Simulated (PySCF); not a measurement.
Gas-phase reaction: TiCl3NH2 + Cl ⇌ TiCl4 + N + 2 H

Method: PySCF energies plus ideal-gas RRHO corrections (1 bar). † marks an energy on the PBE0/def2-TZVP geometry and frequencies; other levels use their own. MP2 freezes the core. Open shells (unrestricted): Cl (multiplicity 2), N (multiplicity 4), H (multiplicity 2); the rest are closed-shell singlets. Spin-orbit splitting is ignored; it lowers the true energy and changes the entropy of Cl. B3LYP is the form with VWN-RPA correlation. TiCl3NH2: computed as isolated molecules; such fragments, hydroxides, amides, oligomers or adducts are transient or little studied in the gas. MP2 isn't extrapolated to the basis-set limit.

B3LYP/def2-TZVP† gives ΔH°(298 K) = 691 kJ.

Question: What do PBE0/def2-TZVP, MP2/def2-TZVPP†, M06-2X/def2-TZVP† give?

Answer: PBE0/def2-TZVP: 668 kJ; MP2/def2-TZVPP†: 638 kJ; M06-2X/def2-TZVP†: 677 kJ. For scale, ΔH°(298 K) is 691 kJ at this level, 682 kJ at ωB97M-V/def2-TZVP†, and runs from 401 to 779 kJ over the 17 levels computed.
